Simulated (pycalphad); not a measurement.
## Effect of Zn content in Sn-Zn

All values are pycalphad results on the COST 507 light-alloy database (1999) (1 atm), not direct measurements. The database dates from 1999; later assessments differ in places, in temperatures and in the compounds included. Phase fractions are per mole of atoms.

```
alloy          liquidus (°C)  first solid  solidus (°C)               phases at 47 °C
-------------  -------------  -----------  ------------  ----------------------------
Sn-1Zn (at.%)            229     bct (Sn)           199  bct (Sn) 0.99, hcp (Zn) 0.01
Sn-2Zn (at.%)            226     bct (Sn)           199  bct (Sn) 0.98, hcp (Zn) 0.02
Sn-3Zn (at.%)            224     bct (Sn)           199  bct (Sn) 0.97, hcp (Zn) 0.03
Sn-4Zn (at.%)            221     bct (Sn)           199  bct (Sn) 0.96, hcp (Zn) 0.04
```
